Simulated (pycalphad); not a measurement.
An equivalent pycalphad script:

```python
from pycalphad import Database, equilibrium, calculate, variables as v
import numpy as np
db = Database('COST507.tdb')
comps = ['CU', 'AL', 'VA']
phases = ['ALCU_DELTA', 'ALCU_EPSILON', 'ALCU_ETA', 'ALCU_PRIME', 'ALCU_THETA', 'ALCU_ZETA', 'BCC_A2', 'FCC_A1', 'GAMMA_D83', 'GAMMA_H', 'LIQUID']
eq = equilibrium(db, comps, phases, {v.X('AL'): 0.243, v.T: np.arange(1500, 499, -25), v.P: 101325, v.N: 1}, output=['HM', 'SM'])
```

Computed with pycalphad from the COST 507 light-alloy database (1999), at 1 atm. The database dates from 1999; later assessments differ in places, in temperatures and in the compounds included. Phase fractions are per mole of atoms. Kinetics are ignored, which matters at the lower temperatures.

Results at three of the temperatures:

```
T = 1375.00 K, P = 101325 Pa, N = 1 mol of atoms
G = -91335 J/mol, H = 27525 J/mol, S = 86.44 J/(mol K)  (SER reference)
chemical potentials (J/mol): Cu -82066, Al -120212
phase             fraction      x(Cu)      x(Al)
LIQUID              1.0000     0.7570     0.2430
```

```
T = 1125.00 K, P = 101325 Pa, N = 1 mol of atoms
G = -71925 J/mol, H = 10009 J/mol, S = 72.83 J/(mol K)  (SER reference)
chemical potentials (J/mol): Cu -63333, Al -98690
phase             fraction      x(Cu)      x(Al)
BCC_A2              1.0000     0.7570     0.2430
```

```
T = 900.00 K, P = 101325 Pa, N = 1 mol of atoms
G = -56258 J/mol, H = 3148 J/mol, S = 66.01 J/(mol K)  (SER reference)
chemical potentials (J/mol): Cu -47858, Al -82423
phase             fraction      x(Cu)      x(Al)
BCC_A2              0.9405     0.7612     0.2388
GAMMA_D83           0.0595     0.6905     0.3095
```

Changes of the phase set, refined by bisection:

```json
[
 {"T (°C)": "1045.4", "phases above": "LIQUID", "phases below": "BCC_A2 + LIQUID"},
 {"T (°C)": "1045.3", "phases above": "BCC_A2 + LIQUID", "phases below": "BCC_A2"},
 {"T (°C)": "651.9", "phases above": "BCC_A2", "phases below": "BCC_A2 + GAMMA_D83"},
 {"T (°C)": "564.7", "phases above": "BCC_A2 + GAMMA_D83", "phases below": "FCC_A1 + GAMMA_D83"}
]
```

Database names, with the compositions (at.%) that they take in these runs: GAMMA_D83: Cu 69 Al 31. FCC_A1 is fcc; BCC_A2 is bcc.
